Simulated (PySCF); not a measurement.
C₂H₃BF₂O, SMILES FB1OC[C@H]1F.

Coordinates come from a B3LYP-D3(BJ)/def2-SVP optimisation. The structure was generated by enumeration; whether it is a known compound was not checked.

Two levels are set side by side: PBE/def2-TZVP (PySCF) and PBE0/def2-TZVP (PySCF). Same geometry, gas phase. Differences are taken from unrounded values.

```
quantity                      PBE0    PBE  PBE minus PBE0
---------------------------  -----  -----  --------------
orbital gap (eV)              8.54   5.85           -2.69
highest occupied level (eV)  -8.80  -7.17            1.63
lowest empty level (eV)      -0.27  -1.32           -1.05
dipole moment (D)             2.11   1.98           -0.13
mean polarisability (bohr³)   37.6   39.4             1.8
```

PBE's occupied levels lie high since its potential decays too fast outside the molecule; exact exchange lowers them and widens the gap. Loosely held outer electrons make PBE densities more polarisable. Differences between two approximate levels are no errors against the true value.

Rough cost on one machine, each run with all the roots and properties that it gave: PBE0 against PBE within a factor of 2.
